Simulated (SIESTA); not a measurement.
SIESTA 5.4.2, DFT, PBE, numerical atomic orbitals DZP, PseudoDojo PBE standard norm-conserving (rewritten from UPF to PSML): CoH4(ClO)2, atoms displaced (from the phase in space group 12, mp-23853) (H4O2Cl2Co), 9 atoms, spin-polarised from a ferromagnetic start (3 μB on Co). Basis and mesh were picked for this test and aren't claimed converged.

| Quantity | Value |
|---|---|
| cell | 5.69, 5.69, 3.60 Å; 96.9, 96.9, 97.5° |
| distance to the nearest atom | 0.93 to 2.18 Å |
| task | scf |
| k mesh | 4×4×4 |
| PAO.BasisSize | DZP |
| PAO.EnergyShift | 0.01 Ry |
| MeshCutoff | 300 Ry |
| ElectronicTemperature | 300 K |
| MaxSCFIterations | 200 |
| SCF.DM.Tolerance | 0.0001 |
| Spin | polarized |
| Diag.ParallelOverK | true |
| SolutionMethod | diagon (default) |
| Diag.Algorithm | Divide-and-Conquer (default) |
| SCF.H.Tolerance | 0.001 eV (default) |
| k-points (for each spin) | 44 |
| basis orbitals | 91 |
| electrons | 47 |
| real-space mesh | 60×60×40 |

One run each.

All on 2 ranks. Base settings, kept where nothing else is said: SCF.Mixer.Method = Pulay, SCF.Mixer.Weight = 0.25, SCF.Mixer.History = 6, SCF.Mix.Spin = all (default), SCF.Mix.First = true (default), SCF.Mix = Hamiltonian (default), SCF.Mixer.Variant = stable (default). The settings tried:
- SCF.Mixer.Variant = original+SVD
- SCF.Mixer.Weight = 0.01
- SCF.Mixer.Weight = 0.02
- SCF.Mixer.Method = Broyden, SCF.Mix = density, SCF.Mixer.Variant = not set
- SCF.Mixer.Method = linear, SCF.Mixer.Variant = not set
- the base settings
- SCF.Mixer.Weight = 0.05
- SCF.Mixer.History = 2
- SCF.Mixer.Method = Broyden, SCF.Mixer.Variant = not set
- SCF.Mix = density
- SCF.Mixer.Weight = 0.8
- SCF.Mix.Spin = sum+diff
- SCF.Mix.First = false
- SCF.Mixer.Weight = 0.5
- SCF.Mixer.History = 3

Which settings need the fewest SCF iterations, which the most, and do any fail to converge?

Fewest SCF iterations, with those close behind: SCF.Mixer.Weight = 0.5 (21); the base settings (22); SCF.Mix.Spin = sum+diff (22); SCF.Mixer.Variant = original+SVD (22). Most among those that reach the base run's result: SCF.Mixer.Weight = 0.01 (112). No convergence: SCF.Mixer.Method = Broyden, SCF.Mix = density, SCF.Mixer.Variant = not set (not converged within MaxSCFIterations = 200); SCF.Mixer.Method = Broyden, SCF.Mixer.Variant = not set (not converged within MaxSCFIterations = 200); SCF.Mixer.Method = linear, SCF.Mixer.Variant = not set (not converged within MaxSCFIterations = 200).

```csv
setting,SCF iterations,end
SCF.Mixer.Weight = 0.5,21,converged
the base settings,22,converged
SCF.Mix.Spin = sum+diff,22,converged
SCF.Mixer.Variant = original+SVD,22,converged
SCF.Mixer.History = 3,29,converged
SCF.Mixer.History = 2,38,converged
SCF.Mixer.Weight = 0.8,39,converged
SCF.Mixer.Weight = 0.05,42,converged
SCF.Mix = density,45,converged
SCF.Mix.First = false,46,converged
SCF.Mixer.Weight = 0.02,59,converged
SCF.Mixer.Weight = 0.01,112,converged
"SCF.Mixer.Method = Broyden, SCF.Mix = density, SCF.Mixer.Variant = not set",200,not converged
"SCF.Mixer.Method = Broyden, SCF.Mixer.Variant = not set",200,not converged
"SCF.Mixer.Method = linear, SCF.Mixer.Variant = not set",200,not converged
```
